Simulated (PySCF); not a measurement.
All values below come from PBE-D3(BJ)/def2-TZVP // PBE0-D3(BJ)/def2-TZVP (PySCF 2.14.0). Gas-phase values, no solvent. One relaxed conformer stands for a flexible species; it need not be the lowest. Excitations are Tamm–Dancoff values on a coarser integration grid. The basis has no diffuse functions, so Rydberg states are missing or too high.

Reference species (SMILES): `CC(C)O` (C–C–O–H torsion 53°) (neutral, multiplicity 1).

```yaml
S1 oscillator strength: 0.010
S1–T1 gap (TDA): 0.25 eV
```

Changed species: `CCCO` (C–C–C–O torsion -180°, C–C–O–H torsion 180°).

Question: Give the shifts of the S1 oscillator strength and S1–T1 gap (TDA).

Answer: the S1 oscillator strength hardly moves; the S1–T1 gap (TDA) rises by 0.06 eV, to 0.31 eV.
